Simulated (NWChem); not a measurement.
```tsv
	SMILES	formula	geometry optimised at
A	COC[SiH3]	C2H8OSi	PBE-D3(BJ)/def2-SVP
B	C1C[SiH2][SiH2]1	C2H8Si2	PBE0/def2-SVP
C	[Si](C)(O)(Cl)Cl	CH4Cl2OSi	PBE0/def2-SVP
D	C=C1COC1	C4H6O	PBE-D3(BJ)/def2-SVP
```

Q: Rank by solvation free energy in water, lowest first, as NWChem gives it at PBE0/def2-SVP with SMD on gas-phase geometries. Flexible species stand in one conformer each, which need not be the lowest.

A: C (-4.1 kcal/mol), D (-2.7 kcal/mol), A (-0.1 kcal/mol), B (2.5 kcal/mol)
